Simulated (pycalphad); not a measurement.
All values are pycalphad results on the COST 507 light-alloy database (1999) (1 atm), not direct measurements. The database dates from 1999; later assessments differ in places, in temperatures and in the compounds included. Phase fractions are per mole of atoms.

### Question
Give the equilibrium state of W-71.47Al (at.%) at 1400 K.

### Answer
AL4W, fraction 0.873, with 80.0 Al at.%; BCC_A2, fraction 0.127, with 13.0 Al at.%.

### Question
Give the equilibrium state of W-71.47Al (at.%) at 1600 K.

### Answer
```
T = 1600.00 K, P = 101325 Pa, N = 1 mol of atoms
G = -93076 J/mol, H = 40651 J/mol, S = 83.58 J/(mol K)  (SER reference)
chemical potentials (J/mol): W -90022, Al -94296
phase             fraction       x(W)      x(Al)
AL7W3               0.7900     0.3000     0.7000
AL77W23             0.2100     0.2300     0.7700
```

Database names, with the compositions (at.%) that they take in these runs: AL7W3: Al 70 W 30; AL77W23: Al 77 W 23; AL4W: Al 80 W 20. BCC_A2 is bcc.
